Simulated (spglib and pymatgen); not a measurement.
# Mn₂FeWO₆ in R3

Space group R3, hexagonal axes (No. 146); a = b = 5.3523 Å, c = 14.2427 Å, α = β = 90.00°, γ = 120.00°

| atom | site | symmetry | x | y | z |
|---|---|---|---|---|---|
| Mn | 3a | 3. | 0.0000 | 0.0000 | 0.2181 |
| Mn | 3a | 3. | 0.0000 | 0.0000 | 0.7200 |
| Fe | 3a | 3. | 0.0000 | 0.0000 | 0.5001 |
| W | 3a | 3. | 0.0000 | 0.0000 | 0.0064 |
| O | 9b | 1 | 0.2737 | 0.3047 | 0.0958 |
| O | 9b | 1 | 0.3832 | 0.0043 | 0.2681 |

The cell is strained by +2 % along [001]; perpendicular directions and fractional coordinates are kept.

Question: Give the symmetry of the changed crystal and its independent sites.

Answer: Trigonal, point group 3 (order 3, from 3), Pearson symbol hR10. (No energy is implied.) Sites in one of the equivalent settings:

Space group R3, hexagonal axes (No. 146); a = b = 5.3523 Å, c = 14.5275 Å, α = β = 90.00°, γ = 120.00°

```tsv
atom	site	symmetry	x	y	z
Mn	3a	3.	0.0000	0.0000	0.2181
Mn	3a	3.	0.0000	0.0000	0.7200
Fe	3a	3.	0.0000	0.0000	0.5001
W	3a	3.	0.0000	0.0000	0.0064
O	9b	1	0.2737	0.3047	0.0958
O	9b	1	0.3832	0.0043	0.2681
```

Structure: Materials Project mp-1078277, relaxed with DFT. (spglib and pymatgen; tolerance 0.01 Å.)
